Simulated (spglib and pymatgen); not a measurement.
# Nd(AlAu)₂ structure problem

Space group P4/nmm, origin choice 1 (No. 129); a = b = 4.387 Å, c = 10.468 Å, α = β = γ = 90.00°

```tsv
atom	site	symmetry	x	y	z
Nd	2c	4mm	0.0000	0.5000	0.2487
Al	2b	-4m2	0.5000	0.5000	0.5000
Al	2c	4mm	0.5000	0.0000	0.1312
Au	2a	-4m2	0.0000	0.0000	0.0000
Au	2c	4mm	0.5000	0.0000	0.3703
```

### Question
List the strongest reflections for neutron radiation (λ = 1.5401 Å).

### Answer
Simulated powder pattern, neutron, λ = 1.5401 Å (kinematic, ideal powder, no thermal factors, coherent scattering alone; the 30 strongest lines at most, above 1 %, up to 2θ = 90°):

```tsv
2θ (°)	d (Å)	I/Imax (%)	hkl
25.50	3.489	5.6	(003)
26.48	3.362	7.6	(102)
28.75	3.102	10	(110)
30.01	2.974	16	(111)
32.76	2.731	60	(103)
33.54	2.669	100	(112)
41.10	2.194	81	(200)
45.28	2.000	32	(114)
48.10	1.889	39	(105)
48.99	1.857	6.8	(203)
49.56	1.837	4.9	(212)
53.52	1.710	50	(213)
54.52	1.681	6.8	(204)
59.53	1.551	44	(220)
60.85	1.521	26	(116)
61.12	1.515	4.8	(205)
65.08	1.432	48	(215)
65.82	1.417	4.3	(223)
67.43	1.387	4.8	(310)
68.10	1.375	7.9	(311)
69.63	1.349	17	(303)
69.73	1.347	5.0	(117)
70.09	1.341	59	(312)
70.49	1.334	4.7	(224)
72.10	1.309	16	(008)
77.84	1.226	28	(314)
79.93	1.199	18	(305)
84.17	1.149	27	(323)
86.51	1.124	53	(208)
89.19	1.097	27	(400)
```

Coordinates from mp-1078947 of the Materials Project (computed, not measured). (spglib and pymatgen; tolerance 0.01 Å.)
